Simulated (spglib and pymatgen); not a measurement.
Space group P4/mbm (No. 127); a = 7.4947 Å, b = 7.4947 Å, c = 3.9466 Å, α = 90.00°, β = 90.00°, γ = 90.00°

```tsv
atom	site	symmetry	x	y	z
Yb	4h	m.2m	0.1662	0.3338	0.5000
Cd	2a	4/m..	0.0000	0.0000	0.0000
Pd	4g	m.2m	0.3661	0.1339	0.0000
```

Generate every atomic position in the conventional cell.

10 atoms, in fractional coordinates:

| atom | x | y | z |
|---|---|---|---|
| Yb | 0.1662 | 0.3338 | 0.5000 |
| Yb | 0.3338 | 0.8338 | 0.5000 |
| Yb | 0.6662 | 0.1662 | 0.5000 |
| Yb | 0.8338 | 0.6662 | 0.5000 |
| Cd | 0.0000 | 0.0000 | 0.0000 |
| Cd | 0.5000 | 0.5000 | 0.0000 |
| Pd | 0.1339 | 0.6339 | 0.0000 |
| Pd | 0.3661 | 0.1339 | 0.0000 |
| Pd | 0.6339 | 0.8661 | 0.0000 |
| Pd | 0.8661 | 0.3661 | 0.0000 |

Coordinates from mp-4663 of the Materials Project (computed, not measured). (spglib and pymatgen; tolerance 0.01 Å.)
